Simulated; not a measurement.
# Stack of 1T-PdSeTe under Al2STe, unshifted in a perpendicular field, part 2 of 2

Aim: how the stack of 1T-PdSeTe under Al2STe, unshifted screens a field along its normal, and what the field does to its bands. A positive field points along +c.

Plane-wave DFT, PBE-D4, built-in PAW.

So far, gap along the path (eV): step 3 (single point, field 0) 0.309; step 5 (field -0.03 V/Å) 0.317; step 6 (field 0.15 V/Å) 0.252; step 7 (field 0.25 V/Å) 0.211; step 8 (field -0.25 V/Å) 0.350.

## (9) Response, atoms held (continued)

Electrons, planar mean, per unit field. Induced electron density against z:

```
z (Å)  induced electron density (e/Å³ per V/Å)
  4.5                                   2.2e-5
  5.0                                   5.9e-5
  5.5                                   1.5e-4
  6.0                                   3.7e-4
  6.5                                   8.5e-4
  7.0                                  0.00179
  7.5                                  0.00301
  8.0                                  0.00289
  8.5                                  0.00109
  9.0                                   6.7e-4
  9.5                                   3.5e-4
 10.0                                   3.5e-5
 10.5                                  -3.3e-4
 11.0                                  -1.8e-4
 11.5                                  -1.1e-4
 12.0                                  -5.3e-4
 12.5                                 -0.00173
 13.0                                 -0.00118
 13.5                                   2.7e-4
 14.0                                  0.00147
 14.5                                  0.00128
 15.0                                   4.3e-4
 15.5                                   4.1e-4
 16.0                                   9.4e-5
 16.5                                 -0.00110
 17.0                                  -7.0e-4
 17.5                                   5.1e-4
 18.0                                  -8.9e-5
 18.5                                  -8.8e-4
 19.0                                   5.4e-4
 19.5                                  0.00102
 20.0                                  -5.7e-4
 20.5                                 -0.00120
 21.0                                 -0.00313
 21.5                                 -0.00305
 22.0                                 -0.00158
 22.5                                  -6.5e-4
 23.0                                  -2.4e-4
 23.5                                  -8.5e-5
 24.0                                  -2.8e-5
 24.5                                  -9.2e-6
 25.0                                  -2.9e-6
```

The smaller of the gaps on the path and on the k-mesh, counted as 0 under 0.03 eV. Gap against applied field:

| applied field (V/Å) | gap (eV) |
| --- | --- |
| -0.250 | 0.35 |
| -0.030 | 0.317 |
| 0.000 | 0.309 |
| 0.030 | 0.299 |
| 0.150 | 0.253 |
| 0.250 | 0.210 |

By hand: between -0.03 and 0.03 V/Å the dipole changes by 0.05326 e·Å, a slope of 0.8877 e·Å²/V. A perfect conductor of thickness t has p = ε₀AEt, so t = 180.95 × 0.8877 / 12.620 = 12.73 Å (e/ε₀ = 180.95 V·Å, A in Å²).

The induced dipole is that of a conductor 12.73 Å thick.

## (10) The same run with other settings

This step: plane-wave DFT, PBE-D4, built-in PAW.

A run with a changed input: it repeats the earlier run at 0.03 V/Å with efield.dipole_correction from true to false.

File input.yaml:

```yaml
crystal:
  lattice:
    - [3.8174356719, 0.0, 0.0]
    - [-1.9087178359, 3.3059962692, 0.0]
    - [0.0, 0.0, 29.2679662647]
  atoms:
    - { symbol: Te, position: [0.6666666667, 0.3333333333, 0.3075034295] }
    - { symbol: Pd, position: [0.0, 0.0, 0.3570920339] }
    - { symbol: Se, position: [0.3333333333, 0.6666666667, 0.4013248614] }
    - { symbol: Te, position: [0.3333333333, 0.6666666667, 0.5248538189] }
    - { symbol: Al, position: [0.0, 0.0, 0.5730551669] }
    - { symbol: Al, position: [0.0, 0.0, 0.6604531783] }
    - { symbol: S, position: [0.3333333333, 0.6666666667, 0.6924965705] }
kpoints:
  mp_grid: { grid: [12, 12, 1] }
  band_path:
    path: [[0, 0, 0], [0.5, 0, 0], [0.33333333, 0.33333333, 0], [0, 0, 0]]
    npoints: 16
hamiltonian:
  xc: pbe
  dispersion: d4
scf:
  occupations: { method: fermi_dirac, width: 0.02585 }
  convergence: { dr2_threshold: 1.0e-10 }
efield:
  axis: 3
  dipole_correction: false
  ramp_position: 0.97
  ramp_width: 0.06
  amplitude: 0.03
output:
  write_potential: true
  write_density: true
  volumetric_format: npy
```

On the command line:

```console
$ dft run input.yaml --threads 4 --pin off --max-ram 6144MiB --backend cpu --events-out ev --progress --plain --runs-dir out
```

The job ended after 9.7 s (4 threads of Intel Xeon 6975P-C (Granite Rapids), shared host; peak memory 1.1 GiB).

| quantity | this run | earlier run | difference |
| --- | --- | --- | --- |
| dipole along the normal (e·Å) | -0.01233 | -0.006962 | -0.0054 |
| gap along the path (eV) | 0.3010 | 0.2990 | 0.0020 |
| smallest direct gap along the path (eV) | 0.6890 | 0.6877 | 0.0013 |

With the dipole correction off, the periodic images add a field of their own to the typed one.

What moves beyond 0.01 in its unit (for the dipole 0.5 % and 5e-5 e·Å): dipole along the normal (-0.00537 e·Å).

These numbers are not those of the isolated slab.

## (11) Varying the input: efield.ramp_width = 0.15

Another changed input: it repeats the earlier run at 0.03 V/Å with efield.ramp_width from 0.06 to 0.15.

input.yaml, as its differences from that of step 10:

```diff
@@ -26,5 +26,5 @@
   axis: 3
-  dipole_correction: false
+  dipole_correction: true
   ramp_position: 0.97
-  ramp_width: 0.06
+  ramp_width: 0.15
   amplitude: 0.03
```

It took 11 s on 4 threads; peak memory 1.1 GiB.

Numbers from this step:

```yaml
dipole_along_the_normal: -0.006977 e·Å
gap_along_the_path: 0.2990 eV
smallest_direct_gap_along_the_path: 0.6877 eV
gap_the_smaller_of_path_and_mesh: 0.2990 eV
```

The electronic bands at the labelled points (eV, zero at the Fermi level of the run, which the smearing sets inside the gap):

| point | band 36 | band 37 | band 38 | band 39 | band 40 | band 41 | band 42 | band 43 |
| --- | --- | --- | --- | --- | --- | --- | --- | --- |
| Γ | -0.26 | -0.26 | -0.13 | -0.13 | 1.42 | 1.82 | 1.82 | 3.56 |
| halfway | -1.21 | -1.11 | -0.89 | -0.64 | 0.30 | 1.46 | 1.74 | 2.71 |
| M | -2.13 | -2.10 | -1.72 | -1.60 | 0.82 | 1.15 | 1.45 | 2.07 |
| halfway | -2.45 | -2.05 | -1.97 | -1.51 | 0.53 | 0.96 | 1.41 | 2.69 |
| K | -2.38 | -2.09 | -1.98 | -1.71 | 0.20 | 0.78 | 1.13 | 2.94 |
| halfway | -1.70 | -1.64 | -1.15 | -0.48 | 0.52 | 0.80 | 2.29 | 2.98 |
| Γ | -0.26 | -0.26 | -0.13 | -0.13 | 1.42 | 1.82 | 1.82 | 3.56 |

| quantity | this run | earlier run | difference |
| --- | --- | --- | --- |
| dipole along the normal (e·Å) | -0.006977 | -0.006962 | -1.6e-5 |
| gap along the path (eV) | 0.2990 | 0.2990 | -4.0e-6 |
| smallest direct gap along the path (eV) | 0.6877 | 0.6877 | -2.0e-6 |

Nothing in the table moves by 0.01 in its unit (for the dipole 0.5 % and 5e-5 e·Å).

## (12) What came out

```
gap without field                          : 0.309 eV
ionisation energy, upper face              : 5.00 eV
electron affinity, upper face              : 4.69 eV
step between the vacuum levels             : 0.482 eV
equivalent conductor thickness, atoms held : 12.7 Å
```

The induced dipole equals that of a perfect conductor 12.73 Å thick, while the outer atoms lie 11.27 Å apart; an out-of-plane ε follows only once a thickness t is chosen, by 1 − 1/ε = 12.73 Å / t. The two faces differ: the vacuum level above lies 0.48 eV higher than the one below. The gap goes from 0.31 eV to 0.35 eV at -0.25 V/Å. With the field reversed the gap is 0.21 eV at 0.25 V/Å. Semilocal functionals give gaps that are too small, and excitons are not included. Spin-orbit coupling is left out, which matters for the bands of elements this heavy.

[Logs are printed without paths, hosts, clocks, repeated set-up lines and the standing remarks that a program may print on its own settings, such as how far it seeks lower states.]

[Hosts, paths, dates, database ids (printed as entryN), source tags and the programs' standing remarks are cut or masked in the printed files.]

[Maps of the electrostatic potential energy from the program leave out the sawtooth potential of an applied field or a dipole correction, so their vacuum need not be flat; planar profiles and work functions include it.]
